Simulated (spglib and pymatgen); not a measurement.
Simulated powder pattern, Co Kα, λ = 1.79026 Å (kinematic, ideal powder, no thermal factors, no anomalous dispersion; the 14 strongest lines at most, above 1 %, up to 2θ = 90°):

```tsv
2θ (°)	I/Imax (%)
12.06	27
17.09	15
20.96	18
27.25	12
32.34	16
34.57	50
34.63	100
49.68	18
49.74	72
49.89	18
61.93	19
62.12	19
83.30	17
83.41	17
```

### Question
Pick the candidate that matches the pattern.
A) Ca3PbSe4, Pmmm (No. 47), a = 4.2446 Å, b = 6.0258 Å, c = 8.5227 Å, α = β = γ = 90.00°
B) Pb4Se3S, P4/mmm (No. 123), a = b = 4.3334 Å, c = 12.2856 Å, α = β = γ = 90.00°
C) SnPb4Se5, R-3m, hexagonal axes (No. 166), a = b = 4.3927 Å, c = 52.9018 Å, α = β = 90.00°, γ = 120.00°
D) CaPbI4, C2/m (No. 12), a = 16.6140 Å, b = 4.5678 Å, c = 7.9842 Å, α = γ = 90.00°, β = 118.58°

### Answer
A, Ca3PbSe4, Pmmm (No. 47), a = 4.2446 Å, b = 6.0258 Å, c = 8.5227 Å, α = β = γ = 90.00°

Other candidates: Pb4Se3S, DFT-relaxed, Materials Project mp-1219970; CaPbI4, DFT-relaxed, Materials Project mp-753670; SnPb4Se5, DFT-relaxed, Materials Project mp-1218958.

Coordinates from mp-1227810 of the Materials Project (computed, not measured). By spglib and pymatgen, symprec 0.01 Å.
